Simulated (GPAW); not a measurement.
GPAW 25.7.0, DFT, PBE, plane waves, PAW datasets of gpaw-data 1.0.1: Y2CdSe4 (from the phase in space group 227, mp-1104125) (Se8Y4Cd2), 14 atoms. Basis and mesh were picked for this test and aren't claimed converged.

```
Quantity                                                              Result
-------------------------------------------  -------------------------------
cell                                         8.30, 8.30, 8.30 Å; 60, 60, 60°
task                                                                     scf
mode.name                                                                 pw
mode.ecut                                                             350 eV
xc                                                                       PBE
k mesh                                                                 2×2×2
kpts.gamma                                                              true
occupations.name                                                 fermi-dirac
occupations.width                                                    0.02 eV
convergence.density (electrons an electron)                            1e-05
maxiter                                                                  150
parallel.kpt                                                               1
parallel.band                                                              2
parallel.domain                                                            1
parallel.sl_auto                                                       false
parallel.augment_grids                                                  true
eigensolver.name                                               dav (default)
eigensolver.niter                                                2 (default)
mixer.method                                              separate (default)
convergence.eigenstates (eV² an electron)                    4e-08 (default)
convergence.energy (eV an electron)                         0.0005 (default)
k-points after symmetry                                                    3
bands                                                                     74
electrons                                                                116
plane waves                                                             5996
coarse grid                                                         36*36*36
symmetry operations                                                       24
```

One run each.

All on 2 ranks. Base settings, kept where nothing else is said: mixer.beta = 0.05 (default), mixer.nmaxold = 5 (default), mixer.weight = 50 (default), mixer.backend = pulay (default). The settings tried:
- mixer.nmaxold = 16, mixer.weight = 100
- mixer.beta = 0.2, mixer.backend = broyden
- mixer.beta = 0.2, mixer.backend = fft
- mixer.beta = 0.1, mixer.nmaxold = 10
- mixer.backend = broyden
- mixer.beta = 0.02, mixer.weight = 100
- mixer.beta = 0.2
- mixer.beta = 0.1, mixer.nmaxold = 1
- mixer.beta = 0.1, mixer.nmaxold = 3, mixer.weight = 1
- the base settings
- mixer.beta = 0.4, mixer.nmaxold = 8, mixer.backend = broyden
- mixer.beta = 0.2, mixer.nmaxold = 8, mixer.weight = 10
- mixer.beta = 0.4, mixer.nmaxold = 8, mixer.weight = 1
- mixer.backend = fft
- mixer.beta = 0.6, mixer.nmaxold = 8, mixer.weight = 1

**Question.** Name the extremes by SCF iterations: fewest, most, and any that don't converge.

**Answer.** Fewest SCF iterations, with those close behind: mixer.beta = 0.4, mixer.nmaxold = 8, mixer.backend = broyden (12); mixer.beta = 0.4, mixer.nmaxold = 8, mixer.weight = 1 (12); mixer.beta = 0.6, mixer.nmaxold = 8, mixer.weight = 1 (13); mixer.beta = 0.2, mixer.backend = broyden (15); mixer.beta = 0.2, mixer.nmaxold = 8, mixer.weight = 10 (15). Most among those that reach the base run's result: mixer.beta = 0.1, mixer.nmaxold = 1 (88). All converged.

```json
[
 {"setting": "mixer.beta = 0.4, mixer.nmaxold = 8, mixer.backend = broyden", "SCF iterations": "12", "end": "converged"},
 {"setting": "mixer.beta = 0.4, mixer.nmaxold = 8, mixer.weight = 1", "SCF iterations": "12", "end": "converged"},
 {"setting": "mixer.beta = 0.6, mixer.nmaxold = 8, mixer.weight = 1", "SCF iterations": "13", "end": "converged"},
 {"setting": "mixer.beta = 0.2, mixer.backend = broyden", "SCF iterations": "15", "end": "converged"},
 {"setting": "mixer.beta = 0.2, mixer.nmaxold = 8, mixer.weight = 10", "SCF iterations": "15", "end": "converged"},
 {"setting": "mixer.beta = 0.2", "SCF iterations": "16", "end": "converged"},
 {"setting": "mixer.beta = 0.1, mixer.nmaxold = 10", "SCF iterations": "17", "end": "converged"},
 {"setting": "mixer.nmaxold = 16, mixer.weight = 100", "SCF iterations": "18", "end": "converged"},
 {"setting": "mixer.beta = 0.2, mixer.backend = fft", "SCF iterations": "19", "end": "converged"},
 {"setting": "the base settings", "SCF iterations": "21", "end": "converged"},
 {"setting": "mixer.beta = 0.1, mixer.nmaxold = 3, mixer.weight = 1", "SCF iterations": "25", "end": "converged"},
 {"setting": "mixer.backend = fft", "SCF iterations": "25", "end": "converged"},
 {"setting": "mixer.backend = broyden", "SCF iterations": "33", "end": "converged"},
 {"setting": "mixer.beta = 0.02, mixer.weight = 100", "SCF iterations": "45", "end": "converged"},
 {"setting": "mixer.beta = 0.1, mixer.nmaxold = 1", "SCF iterations": "88", "end": "converged"}
]
```
